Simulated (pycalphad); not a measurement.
All values are pycalphad results on the COST 507 light-alloy database (1999) (1 atm), not direct measurements. The data set is of 1999 and partly superseded. Phase fractions are per mole of atoms.

Task: Give the equilibrium state of Al-1.38Ta (at.%) at 297 °C.

Result: fcc, fraction 0.945, with <0.01 Ta at.%; AL3M_D022, fraction 0.055, with 25.0 Ta at.%.

Task: Give the equilibrium state of Al-1.38Ta (at.%) at 1017 °C.

Result: 
```
T = 1290.00 K, P = 101325 Pa, N = 1 mol of atoms
G = -66669 J/mol, H = 38073 J/mol, S = 81.20 J/(mol K)  (SER reference)
chemical potentials (J/mol): Al -65283, Ta -165702
phase             fraction      x(Al)      x(Ta)
LIQUID              0.9573     0.9967     0.0033
AL3M_D022           0.0427     0.7500     0.2500
```

Database names, with the compositions (at.%) that they take in these runs: AL3M_D022: Al 75 Ta 25.
